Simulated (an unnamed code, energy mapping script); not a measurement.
# MnCuSe2: energy mapping under PBE+U (6/4 eV)

How strongly do the moments of MnCuSe2 couple under PBE+U (6/4 eV)? The plan is to run several orders and fit a Heisenberg model.

Calculated with the unnamed code; PBE with U = 6 eV on Cu d and U = 4 eV on Mn d, ortho-atomic projectors; plane waves, U on orthogonalised atomic orbitals unless named otherwise, collinear spin, no spin–orbit coupling.

**1. The starting structure**

Symmetry: R-3m, No. 166, trigonal system. Conventional cell: a = 3.893 Å, b = 3.893 Å, c = 22.270 Å, α = 90.00°, β = 90.00°, γ = 120.00°. Nearest to Mn lie 6 Se at 2.66 Å. Nearest to Cu lie 2 Se at 2.29 Å. Nearest to Se lie 1 Cu at 2.29 Å and 3 Mn at 2.66 Å. invented: FeAgO2 (R-3m) with Se for O, Mn for Fe, Cu for Ag. Farther neighbours and most contacts between anions are not listed.

As a file:

```cif
data_structure
_symmetry_space_group_name_H-M 'R-3m:H'
_symmetry_Int_Tables_number 166
_cell_length_a 3.8930
_cell_length_b 3.8930
_cell_length_c 22.2696
_cell_angle_alpha 90.000
_cell_angle_beta 90.000
_cell_angle_gamma 120.000
_cell_volume 292.29
loop_
_atom_site_label
_atom_site_type_symbol
_atom_site_symmetry_multiplicity
_atom_site_Wyckoff_symbol
_atom_site_fract_x
_atom_site_fract_y
_atom_site_fract_z
_atom_site_occupancy
Mn1 Mn 3 b 0.33333 0.66667 0.16667 1
Cu1 Cu 3 a 0.00000 0.00000 0.00000 1
Se1 Se 6 c 0.00000 0.00000 0.10289 1
```

This cell was built for the study (invented: FeAgO2 (R-3m) with Se for O, Mn for Fe, Cu for Ag), not taken from an experiment; the compound need not form in this structure.

The cell was relaxed beforehand in the unnamed code under PBE with U = 6 eV on Cu d and U = 4 eV on Mn d, ortho-atomic projectors, from parallel moments.

A Hubbard U penalises fractional filling of the shell. It raises the cost of virtual hops to the neighbours, so couplings that rest on such hops usually weaken.

**2. Probe run**

One run in the crystal's own cell, under PBE with U = 5.4 eV on Cu d and U = 3.6 eV on Mn d, ortho-atomic projectors, shows which elements keep a moment. Transition or f elements with 0.3 μB or more enter the spin model; moments induced on other atoms do not.

Input file input.yaml:

```yaml
crystal:
  lattice:
    - [1.946510598, 1.123818233, 7.423184115]
    - [-1.946510598, 1.123818233, 7.423184115]
    - [0.0, -2.24763702, 7.423184032]
  atoms:
    - { symbol: Mn, position: [0.5, 0.5, 0.5], spin: 4.5 }
    - { symbol: Cu, position: [0.0, 0.0, 0.0], spin: 1.0 }
    - { symbol: Se, position: [0.10288997, 0.10288997, 0.10288997] }
    - { symbol: Se, position: [0.89711003, 0.89711003, 0.89711003] }
magnetization:
  spin_polarized: true
kpoints:
  mp_grid: { grid: [8, 8, 8] }
hamiltonian:
  xc: pbe
  hubbard:
    sites:
      - { species: Cu, l: d, u_eff: 5.4 }
      - { species: Mn, l: d, u_eff: 3.6 }
    projectors: ortho-atomic
scf:
  occupations: { method: fermi_dirac, width: 0.05 }
output:
  eigenvalues: true
```

Started as:

```console
$ dft run input.yaml --threads 4 --pin off --max-ram 8192MiB --backend cpu --events-out ev --progress --plain --runs-dir out
```

Numbers of over 12 decimals in the logs are rounded to 6 here.

Output:

```text
basis.fft_grid_basis auto: the FFT boxes are laid along the combinations [[1, 0, -1], [0, 1, -1], [0, 0, 1]] of the cell's own vectors, 3.893, 3.893 and 7.756 Å long. The dense box has 27×27×54 points. Along the cell's own vectors, as sized, it would have 54×54×54, 4.00 times as many. Of the 12 symmetry operations that the crystal satisfies within crystal.symmetry.tolerance (time reversal apart; of a slab, those that [...]
Engine: dft, aarch64-unknown-linux-gnu
Pseudopotentials: kind: paw
Pseudopotential: Mn, paw, valence charge 15, recommended cutoff 420 eV (normal), Mn.paw
Pseudopotential: Cu, paw, valence charge 19, recommended cutoff 420 eV (normal), Cu.paw
Pseudopotential: Se, paw, valence charge 16, recommended cutoff 420 eV (normal), Se.paw
Functional definition: PBE
  parameter kappa = 0.804
  parameter beta = 0.066725
  exchange = pbe_x(kappa = kappa, mu = beta*pi^2/3)
  correlation = pbe_c(beta = beta)
Crystal: 4 atoms, lattice volume = 97.430 Å³
Basis set: ecut = 420 eV, 1927 PW (Γ), FFT grids on a1−a3, a2−a3, a3
Bands: 43, of which v1, the nominal top of the filled ones, is band 33 counted from 1 (32 counted from 0)
Symmetry: 12 space group operations
Space group: R-3m (ITA 166), of the structure as read, at distance tolerance 4.6e-5 Å
Magnetic group: BNS 166.97 (UNI 1327), of the structure as read, at distance tolerance 4.6e-5 Å
k-points: 65 of 512
Non-local potential: Mn, projectors of the file, l = 0: 3, l = 1: 2, l = 2: 3, l = 3: 1
Non-local potential: Cu, projectors of the file, l = 0: 3, l = 1: 2, l = 2: 3, l = 3: 1
Non-local potential: Se, projectors of the file, l = 0: 2, l = 1: 2, l = 2: 3, l = 3: 1
PAW form: soft (Blöchl's): semilocal exchange-correlation on the pseudo side does not see the compensation charge
PAW one-centre angular grid: Mn, 590 points (default); XC on 64 Gauss nodes
PAW one-centre angular grid: Cu, 590 points (default); XC on 64 Gauss nodes
PAW one-centre angular grid: Se, 590 points (default); XC on 64 Gauss nodes
Initial density: superposition of atomic densities (chi_scale 0.1, normalization cell, long waves kept (reshape's long-wave potential 0.16 eV rms))
Starting moments: Σ|m| = 5.5 μB on 2 of 4 sites
Initial wavefunctions: pseudopotential atomic-orbital guess
Functional: x = pbe(κ = 0.804, μ = 0.219515), c = pbe(β = 0.066725)
SCF iter   1: F=—  HF=-21467.639504 eV  |F-HF|=—  |Δ(HF+E_count)|=         —  Δρ=2.88e-1 (↑8.85e-2 ↓2.88e-1)  dr2=1.78e2  dr2_m=1.27e1  M=1.548 μB ∫|m|=1.838 μB  β_m=0.30  ethr=3.10e-3  ⟨swp⟩=6.2  Hψ=20035  notcnv=0  defer=17
preconditioner: auto → Kerker (q_TF=auto, 2.557 Å⁻¹)  [metal: Δε(μ)=0.007 eV  Ē_g=9.474 eV  σ=0.050 eV  W_gap=0.03  n_scr=30 (ndim 8)  ℏωp=20.6 eV  f_vac=0.135  D(μ)=4.03/eV (n_scr^D=36)]
[...]
iter 18 met the thresholds in force, and the SCF goes on: an eigenvalue changes by 0.67 meV, over its tolerance of 0.50 meV (output.eigenvalues, Limitations)
SCF iter  18: F=-21461.440117 eV  HF=-21461.440117 eV  |F-HF|=5.84e-9  |Δ(HF+E_count)|=   4.17e-8  Δρ=2.47e-6 (↑2.47e-6 ↓1.76e-6)  dr2=1.92e-8  dr2_m=2.26e-10  M=4.006 μB ∫|m|=5.170 μB  β_m=1.00  ethr=9.34e-11  ⟨swp⟩=1.0  Hψ=13002  notcnv=0
Mixer restart at iter 18: flushing history
SCF iter  19: F=-21461.440117 eV  HF=-21461.440117 eV  |F-HF|=1.88e-7  |Δ(HF+E_count)|=   4.09e-8  Δρ=8.13e-6 (↑8.13e-6 ↓6.19e-6)  dr2=1.69e-7  dr2_m=1.49e-9  M=4.006 μB ∫|m|=5.170 μB  β_m=1.00  ethr=2.91e-11  ⟨swp⟩=2.0  Hψ=9458  notcnv=0  κ⁻¹=1.0e0(r=1)
SCF iter  20: F=-21461.440117 eV  HF=-21461.440117 eV  |F-HF|=9.34e-9  |Δ(HF+E_count)|=   3.41e-8  Δρ=9.91e-7 (↑9.91e-7 ↓9.48e-7)  dr2=9.07e-9  dr2_m=7.73e-12  M=4.006 μB ∫|m|=5.170 μB  ethr=2.91e-11  ⟨swp⟩=1.1  Hψ=15778  notcnv=0
SCF 1 converged in 20 iterations: F = -21461.440117 eV  dr2 = 9.07e-9
[...]
SCF converged after 20 iterations
an eigenvalue changed by more than its tolerance at an iteration that met the thresholds in force, so the SCF went on 2 times, its first undamped step at iteration 18: the last check found none over its tolerance
Magnetization: 4.0057 μB (35.0029 up, 30.9971 down)
Absolute magnetization: 5.1494 μB (∫|ρ↑−ρ↓|, with the PAW one-centre terms)
Spin contamination: 0.5123 ħ² per cell (⟨S²⟩ above its minimum at these occupations)
Per-site moments (μB) at R_I (Å): [(4.274277, 1.096743), (-0.020480, 0.945167), (-0.151689, 0.945167), (-0.151689, 0.945167)]
Free energy (F): -21461.440117 eV
Harris-Foulkes:  -21461.440117 eV  (|F-HF|=9.34e-9)
Internal energy: -21461.427860 eV  (E = F + TS)
E sigma→0 (E₀):  -21461.433989 eV
Entropy (-TS):   -0.012257 eV (-3.064 meV/atom)
Fermi energy:    6.920326 eV
--- Per-component energies (eV) ---
  E_band       = -1691.425292
  E_kinetic    = 833.955736
  E_local      = -13306.423716  (includes V_loc(G=0)·N_el)
  E_nonlocal   = -537.709189
  E_hartree    = 6072.006178
  E_xc         = -405.659266
  E_vxc        = -449.246289  (∫ρ·V_xc dr)
  E_hubbard    = 1.185617  (on-site DFT+U / exact-exchange correction)
  E_vhub       = -33.867065  (the Hubbard potential's part of the band-sum identity)
  E_paw        = -6802.741081  (= ΣΔE_a)
  E_vpaw       = -342.147132  (= ΣTr[D̂ρ^β])
  E_aug_tail   = -0.000880  (compensation charges beyond the density's cutoff)
  E_ewald      = -7316.041260
  E_smearing   = -0.012257  (= −TS)
  E_closure    = 0.000000  (closes the sum)
  Σ components = -21461.440117   (vs F -21461.440117, Δ=0.00e0)
--- Band table (eV; the first three rows and the last of 130) ---
  k-point 0 ↑: bands = [... 29 lower, 3.6287, 4.0130, 5.6312, 6.7846, 6.7846, 7.9175, 7.9175, 8.8579, ... 6 higher]
  k-point 1 ↑: bands = [... 29 lower, 3.6514, 4.1100, 5.6493, 6.0335, 6.6365, 7.2583, 7.7915, 9.4257, ... 6 higher]
  k-point 2 ↑: bands = [... 29 lower, 3.7079, 4.3639, 4.6214, 5.8517, 6.2469, 6.4065, 7.5789, 10.0412, ... 6 higher]
  k-point 64 ↓: bands = [... 29 lower, 6.8834, 6.8834, 9.6330, 9.6330, 9.9233, 10.5208, 10.5208, 11.1831, ... 6 higher]
Occupation matrices written to <dir>
```

It took 20 s on 4 threads of Arm Neoverse V1, shared host; peak memory 0.78 GiB.

Spin moment in the sphere by atom:

```tsv
atom	spin moment in the sphere (μB)
Mn1	4.27
Cu2	-0.02
Se3	-0.15
Se4	-0.15
```

The run ends ferromagnetic; Mn carries the moments.

**3. One set of occupation matrices for all orders**

A corrected shell can settle in several orbital fillings. One parallel run, with an occupation width a fifth wider than the orders use, therefore is to supply the occupation matrices. All orders start from them.

Input file input.yaml:

```yaml
crystal:
  lattice:
    - [1.946510598, 1.123818233, 7.423184115]
    - [-1.946510598, 1.123818233, 7.423184115]
    - [0.0, -2.24763702, 7.423184032]
  atoms:
    - { symbol: Mn, position: [0.5, 0.5, 0.5], spin: 4.5 }
    - { symbol: Cu, position: [0.0, 0.0, 0.0] }
    - { symbol: Se, position: [0.10288997, 0.10288997, 0.10288997] }
    - { symbol: Se, position: [0.89711003, 0.89711003, 0.89711003] }
magnetization:
  spin_polarized: true
kpoints:
  mp_grid: { grid: [11, 11, 11] }
hamiltonian:
  xc: pbe
  hubbard:
    sites:
      - { species: Cu, l: d, u_eff: 6.0 }
      - { species: Mn, l: d, u_eff: 4.0 }
    projectors: ortho-atomic
scf:
  occupations: { method: fermi_dirac, width: 0.06 }
output:
  eigenvalues: true
```

Output:

```text
[...]
Crystal: 4 atoms, lattice volume = 97.430 Å³
Basis set: ecut = 420 eV, 1927 PW (Γ), FFT grids on a1−a3, a2−a3, a3
Bands: 43, of which v1, the nominal top of the filled ones, is band 33 counted from 1 (32 counted from 0)
Symmetry: 12 space group operations
[...]
k-points: 146 of 1331
[...]
Starting moments: Σ|m| = 4.5 μB on 1 of 4 sites
[...]
SCF iter   1: F=—  HF=-21466.778398 eV  |F-HF|=—  |Δ(HF+E_count)|=         —  Δρ=2.59e-1 (↑6.54e-2 ↓2.59e-1)  dr2=1.40e2  dr2_m=9.55e0  M=1.197 μB ∫|m|=1.667 μB  β_m=0.30  ethr=3.10e-3  ⟨swp⟩=6.2  Hψ=44905  notcnv=0  defer=25
[...]
SCF iter  17: F=-21461.318982 eV  HF=-21461.318982 eV  |F-HF|=1.05e-8  |Δ(HF+E_count)|=   5.24e-9  Δρ=2.49e-6 (↑2.49e-6 ↓2.25e-6)  dr2=1.27e-8  dr2_m=9.87e-11  M=4.010 μB ∫|m|=5.225 μB  ethr=5.90e-11  ⟨swp⟩=1.0  Hψ=34917  notcnv=0
SCF 1 converged in 17 iterations: F = -21461.318982 eV  dr2 = 1.27e-8
[...]
SCF converged after 17 iterations
[...]
Magnetization: 4.0095 μB (35.0048 up, 30.9952 down)
Absolute magnetization: 5.2025 μB (∫|ρ↑−ρ↓|, with the PAW one-centre terms)
[...]
Per-site moments (μB) at R_I (Å): [(4.304415, 1.096743), (-0.019485, 0.945167), (-0.159768, 0.945167), (-0.159768, 0.945167)]
Free energy (F): -21461.318982 eV
[...]
Internal energy: -21461.304517 eV  (E = F + TS)
E sigma→0 (E₀):  -21461.311750 eV
Entropy (-TS):   -0.014465 eV (-3.616 meV/atom)
Fermi energy:    6.865870 eV
[...]
--- Band table (eV; the first three rows and the last of 292) ---
  k-point 0 ↑: bands = [... 29 lower, 3.3788, 3.8838, 5.6405, 6.7897, 6.7897, 7.8864, 7.8864, 8.8502, ... 6 higher]
  k-point 1 ↑: bands = [... 29 lower, 3.3912, 3.9361, 5.6774, 6.2970, 6.7070, 7.5014, 7.8163, 9.2058, ... 6 higher]
  k-point 2 ↑: bands = [... 29 lower, 3.4250, 4.0881, 5.2366, 5.9342, 6.4725, 6.7352, 7.6663, 9.7585, ... 6 higher]
  k-point 145 ↓: bands = [... 29 lower, 6.4800, 6.7566, 9.7844, 9.9056, 10.1880, 10.2842, 10.5791, 11.3253, ... 6 higher]
Occupation matrices written to <dir>
```

The job ended after 35 s (4 threads; peak memory 1.2 GiB; 2.2 min of CPU time).

Numbers from this step:

```yaml
final_state: ferromagnetic
electrons_in_the_corrected_shells: 5.301, 9.885 e
largest_moment: 4.304 μB
```

**4. Run 1 (parallel; cell A, 8 atoms)**

Each cell gets its own parallel run on the same mesh, so that most of the mesh error cancels in the differences.

Input file input.yaml:

```yaml
crystal:
  lattice:
    - [-3.893021196, 0.0, 0.0]
    - [0.0, 6.742910506, 1.66e-07]
    - [1.946510598, -1.123818233, -7.423184115]
  atoms:
    - { symbol: Mn, position: [0.25, 0.75, 0.5], spin: 4.5 }
    - { symbol: Mn, position: [0.75, 0.25, 0.5], spin: 4.5 }
    - { symbol: Cu, position: [0.0, 0.0, 0.0] }
    - { symbol: Cu, position: [0.5, 0.5, 0.0] }
    - { symbol: Se, position: [0.845665045, 0.948555015, 0.69133009] }
    - { symbol: Se, position: [0.345665045, 0.448555015, 0.69133009] }
    - { symbol: Se, position: [0.654334955, 0.551444985, 0.30866991] }
    - { symbol: Se, position: [0.154334955, 0.051444985, 0.30866991] }
magnetization:
  spin_polarized: true
kpoints:
  mp_grid: { grid: [10, 6, 10] }
hamiltonian:
  xc: pbe
  hubbard:
    sites:
      - { species: Cu, l: d, u_eff: 6.0 }
      - { species: Mn, l: d, u_eff: 4.0 }
      - { site: 0, l: d, u_eff: 4.0, starting_ns: [{ spin: up, occupation_matrix: mn1_major }, { spin: down, occupation_matrix: mn1_minor }] }
      - { site: 1, l: d, u_eff: 4.0, starting_ns: [{ spin: up, occupation_matrix: mn1_major }, { spin: down, occupation_matrix: mn1_minor }] }
      - { site: 2, l: d, u_eff: 6.0, starting_ns: [{ spin: up, occupation_matrix: cu2_major }, { spin: down, occupation_matrix: cu2_minor }] }
      - { site: 3, l: d, u_eff: 6.0, starting_ns: [{ spin: up, occupation_matrix: cu2_major }, { spin: down, occupation_matrix: cu2_minor }] }
    projectors: ortho-atomic
    occupation_matrices:
      mn1_major:
        matrix:
          - [0.997, 0.0, 0.0, 0.0, 0.0]
          - [0.0, 0.965, 0.0, 0.0, -0.021]
          - [0.0, 0.0, 0.965, -0.021, 0.0]
          - [0.0, 0.0, -0.021, 0.982, 0.0]
          - [0.0, -0.021, 0.0, 0.0, 0.982]
      mn1_minor:
        matrix:
          - [0.02, 0.0, 0.0, 0.0, 0.0]
          - [0.0, 0.122, 0.0, 0.0, 0.065]
          - [0.0, 0.0, 0.122, 0.065, 0.0]
          - [0.0, 0.0, 0.065, 0.074, 0.0]
          - [0.0, 0.065, 0.0, 0.0, 0.074]
      cu2_major:
        matrix:
          - [0.967, 0.0, 0.0, 0.0, 0.0]
          - [0.0, 0.994, 0.0, 0.0, 0.0]
          - [0.0, 0.0, 0.994, 0.0, 0.0]
          - [0.0, 0.0, 0.0, 0.999, 0.0]
          - [0.0, 0.0, 0.0, 0.0, 0.999]
      cu2_minor:
        matrix:
          - [0.966, 0.0, 0.0, 0.0, 0.0]
          - [0.0, 0.983, 0.0, 0.0, 0.0]
          - [0.0, 0.0, 0.983, 0.0, 0.0]
          - [0.0, 0.0, 0.0, 0.999, 0.0]
          - [0.0, 0.0, 0.0, 0.0, 0.999]
scf:
  occupations: { method: fermi_dirac, width: 0.05 }
output:
  eigenvalues: true
  write_density: true
  write_potential: true
  elf: true
  volumetric_format: npy
```

Output:

```text
[...]
Crystal: 8 atoms, lattice volume = 194.861 Å³
Basis set: ecut = 420 eV, 3785 PW (Γ)
Bands: 85, of which v1, the nominal top of the filled ones, is band 66 counted from 1 (65 counted from 0)
Symmetry: 8 space group operations
[...]
k-points: 172 of 600
[...]
Starting moments: Σ|m| = 9 μB on 2 of 8 sites
[...]
SCF iter   1: F=—  HF=-42934.334216 eV  |F-HF|=—  |Δ(HF+E_count)|=         —  Δρ=2.64e-1 (↑6.57e-2 ↓2.64e-1)  dr2=2.90e2  dr2_m=1.99e1  M=2.521 μB ∫|m|=3.028 μB  β_m=0.30  ethr=3.10e-3  ⟨swp⟩=5.6  Hψ=100343  notcnv=0  defer=432
[...]
SCF iter  16: F=-42922.630643 eV  HF=-42922.630643 eV  |F-HF|=4.95e-8  |Δ(HF+E_count)|=   2.23e-7  Δρ=1.64e-6 (↑1.64e-6 ↓1.60e-6)  dr2=2.68e-8  dr2_m=3.06e-10  M=8.015 μB ∫|m|=10.450 μB  ethr=7.58e-11  ⟨swp⟩=10.2  Hψ=113919  notcnv=0
SCF 1 converged in 16 iterations: F = -42922.630643 eV  dr2 = 2.68e-8
[...]
SCF converged after 16 iterations
Magnetization: 8.0150 μB (70.0075 up, 61.9925 down)
Absolute magnetization: 10.4048 μB (∫|ρ↑−ρ↓|, with the PAW one-centre terms)
[...]
Per-site moments (μB) at R_I (Å): [(4.303946, 1.096743), (4.303946, 1.096743), (-0.019289, 0.945167), (-0.019289, 0.945167), (-0.159994, 0.945167), (-0.159994, 0.945167), (-0.159994, 0.945167), (-0.159994, 0.945167)]
Free energy (F): -42922.630643 eV
[...]
Internal energy: -42922.609182 eV  (E = F + TS)
E sigma→0 (E₀):  -42922.619913 eV
Entropy (-TS):   -0.021461 eV (-2.683 meV/atom)
Fermi energy:    6.865091 eV
[...]
--- Specified on-site occupations, and those of the state reported ---
  electrons in the specified blocks: 30.3720 specified, 30.3739 found
  site 3 (l=d) ↓: largest change of an orbital's occupation 0.0115; electrons 4.9300 specified, 4.9546 found; spectral distance 0.0162
[...]
site 3 (l=d) ↑: largest change of an orbital's occupation 0.0108; electrons 4.9530 specified, 4.9310 found; spectral distance 0.0153
[...]
--- Band table (eV; the first three rows and the last of 344) ---
  k-point 0 ↑: bands = [... 62 lower, 4.3802, 5.3592, 5.6382, 5.6411, 6.5405, 6.7903, 6.7907, 7.3644, ... 15 higher]
  k-point 1 ↑: bands = [... 62 lower, 4.3183, 5.3302, 5.4809, 5.6005, 6.5187, 6.8136, 6.8141, 7.4101, ... 15 higher]
  k-point 2 ↑: bands = [... 62 lower, 4.1479, 5.1028, 5.2492, 5.5076, 6.4407, 6.8797, 6.8802, 7.5242, ... 15 higher]
  k-point 171 ↓: bands = [... 62 lower, 9.3683, 9.3910, 9.8300, 9.9912, 10.1957, 10.2195, 10.2372, 10.3384, ... 15 higher]
Occupation matrices written to <dir>
```

Run time: 2.8 min. Hardware: 4 threads; peak memory 4 GiB; 11 min of CPU time.

Spin moment in the sphere by atom:

```tsv
atom	spin moment in the sphere (μB)
Mn1	4.30
Mn2	4.30
Cu3	-0.02
Cu4	-0.02
Se5	-0.16
Se6	-0.16
Se7	-0.16
Se8	-0.16
```

The run ends ferromagnetic.

Spin density in the ab plane at fractional z = 0.000, with atoms of Cu within 0.2 Å of it.

Values in e/Å³, 24 rows by 14 columns, each cell a mean:
```
-0.07 -0.03  0.00  0.00  0.00  0.00  0.00  0.00  0.00  0.00  0.00  0.00  0.00 -0.04
-0.01  0.00  0.00  0.00  0.00  0.00  0.00  0.00  0.00  0.00  0.00  0.00  0.00  0.00
 0.00  0.00  0.00  0.00  0.00  0.00  0.00  0.00  0.00  0.00  0.00  0.00  0.00  0.00
 0.00  0.00  0.00  0.00  0.00  0.00  0.00  0.00  0.00  0.00  0.00  0.00  0.00  0.00
 0.00  0.00  0.00  0.00  0.00  0.00  0.00  0.00  0.00  0.00  0.00  0.00  0.00  0.00
 0.00  0.00  0.00  0.00  0.00  0.00  0.00  0.00  0.00  0.00  0.00  0.00  0.00  0.00
 0.00  0.00  0.00  0.00  0.00  0.00  0.00  0.00  0.00  0.00  0.00  0.00  0.00  0.00
 0.00  0.00  0.00  0.00  0.00  0.00  0.00  0.00  0.00  0.00  0.00  0.00  0.00  0.00
 0.00  0.00  0.00  0.00  0.00  0.00  0.00  0.00  0.00  0.00  0.00  0.00  0.00  0.00
 0.00  0.00  0.00  0.00  0.00  0.00  0.00  0.00  0.00  0.00  0.00  0.00  0.00  0.00
 0.00  0.00  0.00  0.00  0.00  0.00 -0.03 -0.05 -0.02  0.00  0.00  0.00  0.00  0.00
 0.00  0.00  0.00  0.00  0.00 -0.01 -0.07 -0.13 -0.05  0.00  0.00  0.00  0.00  0.00
 0.00  0.00  0.00  0.00  0.00  0.00 -0.04 -0.07 -0.03  0.00  0.00  0.00  0.00  0.00
 0.00  0.00  0.00  0.00  0.00  0.00  0.00 -0.01  0.00  0.00  0.00  0.00  0.00  0.00
 0.00  0.00  0.00  0.00  0.00  0.00  0.00  0.00  0.00  0.00  0.00  0.00  0.00  0.00
 0.00  0.00  0.00  0.00  0.00  0.00  0.00  0.00  0.00  0.00  0.00  0.00  0.00  0.00
 0.00  0.00  0.00  0.00  0.00  0.00  0.00  0.00  0.00  0.00  0.00  0.00  0.00  0.00
 0.00  0.00  0.00  0.00  0.00  0.00  0.00  0.00  0.00  0.00  0.00  0.00  0.00  0.00
 0.00  0.00  0.00  0.00  0.00  0.00  0.00  0.00  0.00  0.00  0.00  0.00  0.00  0.00
 0.00  0.00  0.00  0.00  0.00  0.00  0.00  0.00  0.00  0.00  0.00  0.00  0.00  0.00
 0.00  0.00  0.00  0.00  0.00  0.00  0.00  0.00  0.00  0.00  0.00  0.00  0.00  0.00
 0.00  0.00  0.00  0.00  0.00  0.00  0.00  0.00  0.00  0.00  0.00  0.00  0.00  0.00
-0.05 -0.02  0.00  0.00  0.00  0.00  0.00  0.00  0.00  0.00  0.00  0.00  0.00 -0.03
-0.13 -0.05  0.00  0.00  0.00  0.00  0.00  0.00  0.00  0.00  0.00  0.00 -0.01 -0.07
```
Columns run along a (3.9 Å), rows up along b (6.7 Å). Atoms in or near the plane, at fractional coordinates: Cu at (0.00, 0.00), Cu at (0.50, 0.50).

ELF in the ab plane at fractional z = 0.000, with atoms of Cu within 0.2 Å of it. It is the smooth field of the valence electrons, not physical close to the nuclei.

Ten even steps from '0' (0.02) to '9' (0.88), each cell a mean:
```
85211100011236
43211000011123
22111000001112
11110000000111
11100000000011
00000000000000
00000011100000
00001111111000
00011111111100
00111223221100
00112357421110
00112489732110
00112368521110
00111234321100
00011122211100
00001111111000
00000111110000
00000000000000
11000000000001
11110000000111
11111000001111
32211000011122
74211100011235
97321100011248
```
Columns run along a (3.9 Å), rows up along b (6.7 Å). Atoms in or near the plane, at fractional coordinates: Cu at (0.00, 0.00), Cu at (0.50, 0.50).

(Continued in part 2 of 3.)

[Logs and program files are shortened in this print: banners, set-up blocks, solver, clock and traceback lines can be left out without a mark of their own.]

[Logs are printed without paths, hosts, clocks, repeated set-up lines and the standing remarks that a program may print on its own settings, such as how far it seeks lower states.]

[Hosts, paths, dates, database ids (printed as entryN), source tags and the programs' standing remarks are cut or masked in the printed files.]

[Where a cell is said to come from a database of computed structures, the database is the Materials Project.]
